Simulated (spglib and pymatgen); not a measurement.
Zn₃(GaTe₃)₂: a form to analyse

The cell below is in an arbitrary setting: basis, origin, orientation and order of atoms are not standard.

```yaml
crystal:
  lattice:
    - [-7.62893, -1.98481, -5.47841]
    - [3.42077, -2.65084, 9.64962]
    - [-9.58277, 0.48543, -0.29670]
  atoms:
    - { symbol: Ga, position: [0.21113, 0.68081, 0.17107] }
    - { symbol: Ga, position: [0.88945, 0.69113, 0.82875] }
    - { symbol: Te, position: [0.52974, 0.41841, 0.52276] }
    - { symbol: Te, position: [0.06256, 0.95353, 0.98534] }
    - { symbol: Te, position: [0.72988, 0.93562, 0.65364] }
    - { symbol: Te, position: [0.89726, 0.43632, 0.81962] }
    - { symbol: Te, position: [0.22221, 0.42426, 0.14109] }
    - { symbol: Te, position: [0.43253, 0.94768, 0.30457] }
    - { symbol: Zn, position: [0.71869, 0.18315, 0.65417] }
    - { symbol: Zn, position: [0.59286, 0.68597, 0.45734] }
    - { symbol: Zn, position: [0.40167, 0.18879, 0.32587] }
```

Q: What is the symmetry of this crystal? Give space group, standard cell and sites.

A: Monoclinic, point group 2, Pearson symbol mS22; the primitive cell holds 11 atoms. Sites, in one of the equivalent choices of origin:

Space group C2 (No. 5); a = 13.770 Å, b = 6.064 Å, c = 8.665 Å, α = γ = 90.00°, β = 109.34°

```json
[
 {"atom": "Zn", "site": "4c", "symmetry": "1", "x": "0.1613", "y": "0.1690", "z": "0.3255"},
 {"atom": "Zn", "site": "2b", "symmetry": "2", "x": "0.5000", "y": "0.1363", "z": "0.5000"},
 {"atom": "Ga", "site": "4c", "symmetry": "1", "x": "0.3340", "y": "0.6789", "z": "0.1628"},
 {"atom": "Te", "site": "4c", "symmetry": "1", "x": "0.1566", "y": "0.9018", "z": "0.0748"},
 {"atom": "Te", "site": "4c", "symmetry": "1", "x": "0.0011", "y": "0.4331", "z": "0.7699"},
 {"atom": "Te", "site": "4c", "symmetry": "1", "x": "0.3333", "y": "0.4156", "z": "0.4163"}
]
```

The structure is the DFT-relaxed one (GGA, GGA+U or r2SCAN) of Materials Project entry mp-1215666. By spglib and pymatgen, symprec 0.01 Å.
